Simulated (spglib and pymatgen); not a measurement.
## Sm2GaCo2 structure problem

Space group Immm (No. 71); a = 4.288 Å, b = 5.066 Å, c = 9.023 Å, α = 90.00°, β = 90.00°, γ = 90.00°

```tsv
atom	site	symmetry	x	y	z
Sm	4j	mm2	0.0000	0.5000	0.1913
Ga	2a	mmm	0.0000	0.0000	0.0000
Co	4h	m2m	0.0000	0.2343	0.5000
```

Q: Compute the powder pattern for Fe Kα radiation (λ = 1.93735 Å).

A: Simulated powder pattern, Fe Kα, λ = 1.93735 Å (kinematic, ideal powder, no thermal factors, no anomalous dispersion; the 30 strongest lines at most, above 1 %, up to 2θ = 90°):

```
2θ (°)  d (Å)  I/Imax (%)    hkl
------  -----  ----------  -----
25.33   4.417         4.2  (011)
28.97   3.873         4.3  (101)
34.43   3.273          43  (110)
42.89   2.649         100  (112)
43.99   2.586          53  (013)
44.97   2.533          15  (020)
46.33   2.462          43  (103)
50.86   2.256         8.4  (004)
52.03   2.209          22  (022)
53.72   2.144          35  (200)
54.38   2.120          49  (121)
62.87   1.857         1.1  (114)
66.55   1.766         1.8  (123)
69.48   1.700         7.0  (015)
71.24   1.663         7.3  (105)
71.87   1.651          26  (213)
72.59   1.636         7.8  (220)
76.13   1.571         7.2  (130)
77.12   1.554         5.0  (204)
78.05   1.538          14  (222)
80.20   1.504         6.4  (006)
81.51   1.484          12  (132)
82.28   1.472          12  (033)
88.33   1.390          35  (125)
89.52   1.376         3.5  (310)
```

Coordinates from mp-1207243 of the Materials Project (computed, not measured). Worked out with spglib and pymatgen to 0.01 Å.
